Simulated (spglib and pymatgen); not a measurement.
**SrEuS₂: a form to analyse**

Space group R-3m, hexagonal axes (No. 166); a = b = 4.225 Å, c = 20.720 Å, α = β = 90.00°, γ = 120.00°

| atom | site | symmetry | x | y | z |
|---|---|---|---|---|---|
| Sr | 3b | -3m | 0.0000 | 0.0000 | 0.5000 |
| Eu | 3a | -3m | 0.0000 | 0.0000 | 0.0000 |
| S | 6c | 3m | 0.0000 | 0.0000 | 0.2520 |

Task: List the strongest reflections for Ag Kα radiation (λ = 0.560885 Å).

Result: Simulated powder pattern, Ag Kα, λ = 0.560885 Å (kinematic, ideal powder, no thermal factors, no anomalous dispersion; the 30 strongest lines at most, above 1 %, up to 2θ = 30°):

```json
[
 {"2θ (°)": "4.65", "d (Å)": "6.907", "I/Imax (%)": "9.8", "hkl": "(0003)"},
 {"2θ (°)": "8.93", "d (Å)": "3.603", "I/Imax (%)": "6.4", "hkl": "(1 0 -1 1)"},
 {"2θ (°)": "9.32", "d (Å)": "3.453", "I/Imax (%)": "15", "hkl": "(0006)"},
 {"2θ (°)": "9.32", "d (Å)": "3.450", "I/Imax (%)": "43", "hkl": "(0 1 -1 2)"},
 {"2θ (°)": "10.77", "d (Å)": "2.989", "I/Imax (%)": "100", "hkl": "(1 0 -1 4)"},
 {"2θ (°)": "11.74", "d (Å)": "2.743", "I/Imax (%)": "3.1", "hkl": "(0 1 -1 5)"},
 {"2θ (°)": "14.00", "d (Å)": "2.301", "I/Imax (%)": "3.2", "hkl": "(1 0 -1 7)+(0009)"},
 {"2θ (°)": "15.25", "d (Å)": "2.114", "I/Imax (%)": "40", "hkl": "(0 1 -1 8)"},
 {"2θ (°)": "15.26", "d (Å)": "2.112", "I/Imax (%)": "40", "hkl": "(1 1 -2 0)"},
 {"2θ (°)": "15.96", "d (Å)": "2.020", "I/Imax (%)": "3.4", "hkl": "(1 1 -2 3)"},
 {"2θ (°)": "17.70", "d (Å)": "1.822", "I/Imax (%)": "1.2", "hkl": "(0 2 -2 1)"},
 {"2θ (°)": "17.90", "d (Å)": "1.803", "I/Imax (%)": "8.9", "hkl": "(1 0 -1 10)"},
 {"2θ (°)": "17.91", "d (Å)": "1.802", "I/Imax (%)": "27", "hkl": "(1 1 -2 6)+(2 0 -2 2)"},
 {"2θ (°)": "18.69", "d (Å)": "1.727", "I/Imax (%)": "7.4", "hkl": "(0 0 0 12)"},
 {"2θ (°)": "18.71", "d (Å)": "1.725", "I/Imax (%)": "22", "hkl": "(0 2 -2 4)"},
 {"2θ (°)": "19.28", "d (Å)": "1.675", "I/Imax (%)": "1.2", "hkl": "(0 1 -1 11)"},
 {"2θ (°)": "20.76", "d (Å)": "1.556", "I/Imax (%)": "2.1", "hkl": "(1 1 -2 9)+(0 2 -2 7)"},
 {"2θ (°)": "21.63", "d (Å)": "1.494", "I/Imax (%)": "14", "hkl": "(2 0 -2 8)"},
 {"2θ (°)": "23.45", "d (Å)": "1.380", "I/Imax (%)": "1.0", "hkl": "(2 1 -3 1)"},
 {"2θ (°)": "23.59", "d (Å)": "1.372", "I/Imax (%)": "4.0", "hkl": "(0 1 -1 14)"},
 {"2θ (°)": "23.60", "d (Å)": "1.371", "I/Imax (%)": "4.0", "hkl": "(0 2 -2 10)"},
 {"2θ (°)": "23.61", "d (Å)": "1.371", "I/Imax (%)": "7.9", "hkl": "(1 2 -3 2)"},
 {"2θ (°)": "24.22", "d (Å)": "1.337", "I/Imax (%)": "20", "hkl": "(1 1 -2 12)"},
 {"2θ (°)": "24.23", "d (Å)": "1.336", "I/Imax (%)": "20", "hkl": "(2 1 -3 4)"},
 {"2θ (°)": "26.56", "d (Å)": "1.221", "I/Imax (%)": "7.6", "hkl": "(1 0 -1 16)"},
 {"2θ (°)": "26.58", "d (Å)": "1.220", "I/Imax (%)": "15", "hkl": "(1 2 -3 8)"},
 {"2θ (°)": "26.59", "d (Å)": "1.220", "I/Imax (%)": "7.6", "hkl": "(3 0 -3 0)"},
 {"2θ (°)": "28.21", "d (Å)": "1.151", "I/Imax (%)": "2.3", "hkl": "(2 0 -2 14)"},
 {"2θ (°)": "28.22", "d (Å)": "1.150", "I/Imax (%)": "4.5", "hkl": "(2 1 -3 10)"},
 {"2θ (°)": "28.23", "d (Å)": "1.150", "I/Imax (%)": "4.5", "hkl": "(3 0 -3 6)+(0 3 -3 6)"}
]
```

Coordinates from mp-1218296 of the Materials Project (computed, not measured). By spglib and pymatgen, symprec 0.01 Å.
